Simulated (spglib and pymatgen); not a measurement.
Space group I4/mcm (No. 140); a = b = 7.6577 Å, c = 11.6229 Å, α = β = γ = 90.00°

```tsv
atom	site	symmetry	x	y	z
K	8h	m.2m	0.1864	0.3136	0.0000
K	4a	422	0.0000	0.0000	0.2500
Mn	4b	-42m	0.0000	0.5000	0.2500
H	16l	..m	0.3725	0.1275	0.1578
H	4c	4/m..	0.0000	0.0000	0.0000
```

Problem. Decompose the zone-centre vibrations into irreducible representations and say which are IR or Raman active.

Solution. Point group 4/mmm, 18 atoms in the primitive cell, 54 modes. Γ = 3A1g + 3A2g + 2B1g + 4B2g + 6Eg + 2A1u + 6A2u + 3B1u + B2u + 9Eu. Acoustic: A2u + Eu. IR active: 5A2u + 8Eu. Raman active: 3A1g + 2B1g + 4B2g + 6Eg. Silent: 3A2g + 2A1u + 3B1u + B2u. (Labels as in phonopy's character tables, standard setting.)

Problem. Can this crystal be polar, piezoelectric or chiral, and how many independent tensor components has it?

Solution. 
```
Property                                                                                Value
------------------------  -------------------------------------------------------------------
Point group                                                                             4/mmm
Centre of inversion                                                                       yes
Chiral (Sohncke) group                                                                     no
Spontaneous polarisation                                                            forbidden
Dielectric tensor                                       2 independent; non-zero ε11, ε22, ε33
Piezoelectric tensor                                                                 all zero
Elastic tensor            6 independent; non-zero C11, C12, C13, C22, C23, C33, C44, C55, C66
```

(Cartesian frame: a along x, b in the xy plane; Voigt indices.)

Coordinates from mp-643245 of the Materials Project (computed, not measured). Analysis: spglib and pymatgen, 0.01 Å.
